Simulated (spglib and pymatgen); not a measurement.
# In₃Te₃I: one structure

The cell below is in an arbitrary setting: basis, origin, orientation and order of atoms are not standard.

```
In3Te3I
1.0
  -11.87943     4.37291    20.69909
  -11.87943     4.37291     0.00000
    0.00000    -4.37291     0.00000
I In Te
4 12 12
Direct
  0.54785   0.04478   0.60929
  0.88697   0.83368   0.23731
  0.04785   0.17280   0.73731
  0.38697   0.70566   0.10929
  0.34929   0.96383   0.32978
  0.32081   0.28213   0.11960
  0.20586   0.27332   0.99584
  0.08553   0.91463   0.51682
  0.22896   0.60514   0.85076
  0.84929   0.65087   0.01682
  0.82081   0.38953   0.22700
  0.58553   0.22759   0.82978
  0.70586   0.62824   0.35076
  0.61401   0.48893   0.61960
  0.11401   0.59633   0.72700
  0.72896   0.25022   0.49584
  0.57816   0.66747   0.26229
  0.41190   0.00844   0.93700
  0.85666   0.21099   0.58431
  0.52292   0.39742   0.43700
  0.35666   0.38897   0.76229
  0.91190   0.48104   0.40960
  0.21287   0.10896   0.33849
  0.22195   0.76950   0.50811
  0.07816   0.48949   0.08431
  0.71287   0.77858   0.00811
  0.02292   0.87002   0.90960
  0.72195   0.09988   0.83849
```

### Question
Find the space group, the conventional cell and the occupied Wyckoff positions.

### Answer
Orthorhombic, point group mmm, Pearson symbol oP28; the primitive cell holds 28 atoms. Sites, in one of the equivalent choices of origin:

Space group Pnma (No. 62); a = 11.8794 Å, b = 4.3729 Å, c = 20.6991 Å, α = β = γ = 90.00°

| atom | site | symmetry | x | y | z |
|---|---|---|---|---|---|
| In | 4c | .m. | 0.1775 | 0.7500 | 0.4885 |
| In | 4c | .m. | 0.1565 | 0.7500 | 0.1319 |
| In | 4c | .m. | 0.4463 | 0.2500 | 0.1034 |
| Te | 4c | .m. | 0.2637 | 0.2500 | 0.1945 |
| Te | 4c | .m. | 0.3348 | 0.2500 | 0.4955 |
| Te | 4c | .m. | 0.0890 | 0.7500 | 0.3608 |
| I | 4c | .m. | 0.0640 | 0.2500 | 0.8304 |

Structure: Materials Project mp-616327, relaxed with DFT. Worked out with spglib and pymatgen to 0.01 Å.
